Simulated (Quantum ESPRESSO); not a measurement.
**A self-consistent single point of CuAu3 (P1, 4 atoms in the cell) with Quantum ESPRESSO**

Method: PBEsol, GBRV 1.5 ultrasoft (PBESOL) pseudopotentials (plane waves; Quantum ESPRESSO 7.5).

This input was run:

```fortran
&CONTROL
    calculation = 'scf'
    prefix = 'scf'
    outdir = './tmp/'
    pseudo_dir = './'
    verbosity = 'high'
    tprnfor = .true.
    tstress = .true.
/
&SYSTEM
    ibrav = 0
    nat = 4
    ntyp = 2
    ecutwfc = 50
    ecutrho = 400
    occupations = 'smearing'
    smearing = 'gaussian'
    degauss = 0.0073499
/
&ELECTRONS
    conv_thr = 1.0e-11
    mixing_beta = 0.7
/
ATOMIC_SPECIES
Cu    63.5460  cu_pbesol_v1.2.uspp.F.UPF
Au   196.9666  au_pbesol_v1.uspp.F.UPF
CELL_PARAMETERS {angstrom}
   4.0129000000     0.0000000000     0.0000000000
   0.0000000000     4.0129000000     0.0000000000
   0.0000000000     0.0000000000     4.0129000000
ATOMIC_POSITIONS {angstrom}
Cu    0.1204110774    0.0078933743   -0.0042215708
Au    1.9023995159    1.9983559807   -0.0741142501
Au   -0.0205139448    2.0482443535    2.1309381838
Au    2.0106033515   -0.0415937085    1.9602976371
K_POINTS {automatic}
5 5 5  0 0 0
```

Output (repeated stretches shortened):

```
     G-vector sticks info
     --------------------
     sticks:   dense  smooth     PW     G-vecs:    dense   smooth      PW
     Sum        1829     917    277                58893    20815    3287

     bravais-lattice index     =            0
     lattice parameter (alat)  =       7.5833  a.u.
     unit-cell volume          =     436.0855 (a.u.)^3
     number of atoms/cell      =            4
     number of atomic types    =            2
     number of electrons       =        52.00
     number of Kohn-Sham states=           31
     kinetic-energy cutoff     =      50.0000  Ry
     charge density cutoff     =     400.0000  Ry
     scf convergence threshold =      1.0E-11
     mixing beta               =       0.7000
     number of iterations used =            8  plain     mixing
     Exchange-correlation= SLA  PW   PSX  PSC
                           (   1   4  10   8   0   0   0)

     crystal axes: (cart. coord. in units of alat)
               a(1) = (   1.000000   0.000000   0.000000 )
               a(2) = (   0.000000   1.000000   0.000000 )
               a(3) = (   0.000000   0.000000   1.000000 )

     reciprocal axes: (cart. coord. in units 2 pi/alat)
               b(1) = (  1.000000  0.000000  0.000000 )
               b(2) = (  0.000000  1.000000  0.000000 )
               b(3) = (  0.000000  0.000000  1.000000 )

     ./cu_pbesol_v1.2.uspp.F.UPF
     Pseudo is Ultrasoft + core correction, Zval = 19.0
     Using radial grid of  867 points,  6 beta functions with:
     Q(r) pseudized with  8 coefficients,  rinner =    1.150   1.150   1.150
                                                       1.150   1.150

     ./au_pbesol_v1.uspp.F.UPF
     Pseudo is Ultrasoft + core correction, Zval = 11.0
     Using radial grid of  985 points,  7 beta functions with:
     Q(r) pseudized with  6 coefficients,  rinner =    1.900   1.900   1.900
                                                       1.900   1.900   1.900
                                                       1.900

     atomic species   valence    mass     pseudopotential
     Cu               19.00    63.54600     Cu( 1.00)
     Au               11.00   196.96660     Au( 1.00)

     No symmetry found

   Cartesian axes

     site n.     atom                  positions (alat units)
         1        Cu     tau(   1) = (   0.0300060   0.0019670  -0.0010520  )
         2        Au     tau(   2) = (   0.4740710   0.4979830  -0.0184690  )
         3        Au     tau(   3) = (  -0.0051120   0.5104150   0.5310220  )
         4        Au     tau(   4) = (   0.5010350  -0.0103650   0.4884990  )

   Crystallographic axes

     site n.     atom                  positions (cryst. coord.)
         1        Cu     tau(   1) = (  0.0300060  0.0019670 -0.0010520  )
         2        Au     tau(   2) = (  0.4740710  0.4979830 -0.0184690  )
         3        Au     tau(   3) = ( -0.0051120  0.5104150  0.5310220  )
         4        Au     tau(   4) = (  0.5010350 -0.0103650  0.4884990  )

     number of k points=    63  Gaussian smearing, width (Ry)=  0.0073
                       cart. coord. in units 2pi/alat
        k(    1) = (   0.0000000   0.0000000   0.0000000), wk =   0.0160000
        k(    2) = (   0.0000000   0.0000000   0.2000000), wk =   0.0320000
        k(    3) = (   0.0000000   0.0000000   0.4000000), wk =   0.0320000
   [... 60 lines left out ...]

     Dense  grid:    58893 G-vectors     FFT dimensions: (  50,  50,  50)

     Smooth grid:    20815 G-vectors     FFT dimensions: (  36,  36,  36)

     Initial potential from superposition of free atoms

     starting charge      50.9997, renormalised to      52.0000

     Self-consistent Calculation

     iteration #  1     ecut=    50.00 Ry     beta= 0.70
     Davidson diagonalization with overlap

---- Real-time Memory Report at c_bands before calling an iterative solver
           380 MiB given to the printing process from OS
           116 MiB allocation reported by mallinfo(arena+hblkhd)
------------------
     ethr =  1.00E-02,  avg # of iterations =  2.3

     total energy              =    -746.13802606 Ry
     estimated scf accuracy    <       2.61768914 Ry

     iteration #  2     ecut=    50.00 Ry     beta= 0.70
     Davidson diagonalization with overlap

---- Real-time Memory Report at c_bands before calling an iterative solver
           469 MiB given to the printing process from OS
           144 MiB allocation reported by mallinfo(arena+hblkhd)
------------------
     ethr =  5.03E-03,  avg # of iterations =  6.2

     total energy              =    -740.63215136 Ry
     estimated scf accuracy    <      68.91630663 Ry

     iteration #  3     ecut=    50.00 Ry     beta= 0.70
     Davidson diagonalization with overlap

---- Real-time Memory Report at c_bands before calling an iterative solver
           469 MiB given to the printing process from OS
           144 MiB allocation reported by mallinfo(arena+hblkhd)
------------------
     ethr =  5.03E-03,  avg # of iterations =  5.3

     total energy              =    -747.66739446 Ry
     estimated scf accuracy    <       1.68002121 Ry

   [... 14 blocks of this kind left out ...]

     iteration # 18     ecut=    50.00 Ry     beta= 0.70
     Davidson diagonalization with overlap

---- Real-time Memory Report at c_bands before calling an iterative solver
           474 MiB given to the printing process from OS
           149 MiB allocation reported by mallinfo(arena+hblkhd)
------------------
     ethr =  1.25E-12,  avg # of iterations =  2.0

     total energy              =    -747.74583219 Ry
     estimated scf accuracy    <          1.1E-10 Ry

     iteration # 19     ecut=    50.00 Ry     beta= 0.70
     Davidson diagonalization with overlap

---- Real-time Memory Report at c_bands before calling an iterative solver
           474 MiB given to the printing process from OS
           149 MiB allocation reported by mallinfo(arena+hblkhd)
------------------
     ethr =  2.20E-13,  avg # of iterations =  2.9

     End of self-consistent calculation

          k = 0.0000 0.0000 0.0000 (  2553 PWs)   bands (ev):

   -96.5679 -54.1361 -54.1318 -54.1307   5.2970   7.7508   8.5113   8.5257
     8.5851   8.6289   8.6845  10.9373  10.9756  11.0320  12.1690  12.2020
    13.0335  13.3692  13.3911  13.4210  13.4691  13.5025  13.6062  13.6325
    13.6392  16.0868  16.1638  16.2199  20.7526  20.7740  21.5425

     occupation numbers
     1.0000   1.0000   1.0000   1.0000   1.0000   1.0000   1.0000   1.0000
     1.0000   1.0000   1.0000   1.0000   1.0000   1.0000   1.0000   1.0000
     1.0000   1.0000   1.0000   1.0000   1.0000   1.0000   1.0000   1.0000
     1.0000   0.0000   0.0000   0.0000   0.0000   0.0000   0.0000

          k = 0.0000 0.0000 0.2000 (  2597 PWs)   bands (ev):

   -96.5679 -54.1362 -54.1318 -54.1307   5.7497   8.0070   8.6391   8.7187
     8.7496   8.8207   8.9601  10.7834  10.9908  11.0394  11.8476  12.2092
    12.4610  12.4896  12.7487  13.2151  13.3292  13.3397  13.4047  13.4822
    13.6511  14.0860  17.4783  17.5284  20.6692  20.8392  23.8325

     occupation numbers
     1.0000   1.0000   1.0000   1.0000   1.0000   1.0000   1.0000   1.0000
     1.0000   1.0000   1.0000   1.0000   1.0000   1.0000   1.0000   1.0000
     1.0000   1.0000   1.0000   1.0000   1.0000   1.0000   1.0000   1.0000
     1.0000   1.0000   0.0000   0.0000   0.0000   0.0000   0.0000

   [... 61 blocks of this kind left out ...]

     the Fermi energy is    15.0189 ev

!    total energy              =    -747.74583219 Ry
     estimated scf accuracy    <          3.7E-12 Ry
     smearing contrib. (-TS)   =      -0.00161094 Ry
     internal energy E=F+TS    =    -747.74422125 Ry

     The total energy is F=E-TS. E is the sum of the following terms:
     one-electron contribution =    -306.75954412 Ry
     hartree contribution      =     205.03604393 Ry
     xc contribution           =    -224.32245913 Ry
     ewald contribution        =    -421.69826193 Ry

     convergence has been achieved in  19 iterations

     Forces acting on atoms (cartesian axes, Ry/au):

     atom    1 type  1   force =    -0.01898870    0.00229044    0.00734170
     atom    2 type  2   force =     0.03163560   -0.00761454    0.04578743
     atom    3 type  2   force =    -0.01962463   -0.01591529   -0.04345184
     atom    4 type  2   force =     0.00697773    0.02123939   -0.00967729

     Total force =     0.081823     Total SCF correction =     0.000004

          total   stress  (Ry/bohr**3)                   (kbar)     P=      -20.73
  -0.00005895  -0.00000141   0.00008597           -8.67       -0.21       12.65
  -0.00000141  -0.00018741  -0.00003020           -0.21      -27.57       -4.44
   0.00008597  -0.00003020  -0.00017646           12.65       -4.44      -25.96

   JOB DONE.
```

The run converged in 19 iterations.

The starting cell comes from a database of computed structures (which also holds hypothetical and non-ambient phases and stackings), without a prior relaxation at this level. Its atoms were displaced at random from the sites of space group no. 221. Spin polarisation is off. Forces in this geometry exceed 1 eV/Å.

Cost on one core of a shared machine: roughly 5 min.
